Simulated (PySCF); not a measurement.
Gas-phase reaction: SnHCl3 + HCl ⇌ SnH2Cl2 + Cl2

Method: PySCF energies (xtb for GFN2) plus ideal-gas RRHO corrections (1 bar). † marks an energy on the PBE0/def2-TZVP geometry and frequencies; other levels use their own. MP2 freezes the core. All species are closed-shell singlets. Sn: scalar-relativistic def2 core potential, no spin-orbit coupling. SnHCl3, SnH2Cl2: computed as isolated molecules; such fragments, hydroxides, amides, oligomers or adducts are transient or little studied in the gas. MP2 isn't extrapolated to the basis-set limit.

GFN2-xTB gives ΔH°(298 K) = 164 kJ.

### Question
What do MP2/def2-SVP†, PBE/def2-SVP, r2SCAN/def2-TZVP† give?

### Answer
MP2/def2-SVP†: 287 kJ; PBE/def2-SVP: 247 kJ; r2SCAN/def2-TZVP†: 254 kJ. For scale, ΔH°(298 K) is 164 kJ at this level, 249 kJ at ωB97M-V/def2-TZVP†, and runs from 164 to 287 kJ over the 18 levels computed († marks an energy on the PBE0/def2-TZVP geometry).
